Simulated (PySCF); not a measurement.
Gas-phase reaction: SiF₃NH₂ + SiN → F + 2 SiHF + 2 N

Computed with PySCF and rigid-rotor harmonic-oscillator thermochemistry at 1 bar. † marks an energy on the PBE0/def2-TZVP geometry and frequencies; other levels use their own. 6-31G* has spherical d functions here. Open shells (unrestricted): SiN (multiplicity 2), F (multiplicity 2, electronic degeneracy 6), N (multiplicity 4); the rest are closed-shell singlets. Spin-orbit splitting is ignored; it lowers the true energy and changes the entropy of F. B3LYP is the form with VWN-RPA correlation. SiF₃NH₂, SiHF: computed as isolated molecules; such fragments, hydroxides, amides, oligomers or adducts are transient or little studied in the gas. The harmonic model lacks anharmonicity and excited electronic states, which grow with temperature; levels with a mode under 35 cm⁻¹ are left out. Internal rotation in SiF₃NH₂ is treated as a harmonic vibration of one conformer, which makes the entropy rough.

ΔH° and ΔS° at 298 K: B3LYP/6-31G* 1471 kJ, 402 J/K; B3LYP/def2-TZVP† 1512 kJ, 402 J/K; BLYP/def2-TZVP† 1547 kJ, 402 J/K.

**Question.** With the heat capacities included, give log10 K (1 bar) at 500, 800, 1000, 1600, 2500 K from B3LYP/6-31G*, B3LYP/def2-TZVP†, BLYP/def2-TZVP†.

**Answer.** 
```json
[
 {"T (K)": "500", "B3LYP/6-31G*": "-132.6", "B3LYP/def2-TZVP†": "-136.9", "BLYP/def2-TZVP†": "-140.6"},
 {"T (K)": "800", "B3LYP/6-31G*": "-74.9", "B3LYP/def2-TZVP†": "-77.6", "BLYP/def2-TZVP†": "-79.9"},
 {"T (K)": "1000", "B3LYP/6-31G*": "-55.6", "B3LYP/def2-TZVP†": "-57.8", "BLYP/def2-TZVP†": "-59.7"},
 {"T (K)": "1600", "B3LYP/6-31G*": "-26.8", "B3LYP/def2-TZVP†": "-28.2", "BLYP/def2-TZVP†": "-29.3"},
 {"T (K)": "2500", "B3LYP/6-31G*": "-9.6", "B3LYP/def2-TZVP†": "-10.5", "BLYP/def2-TZVP†": "-11.2"}
]
```
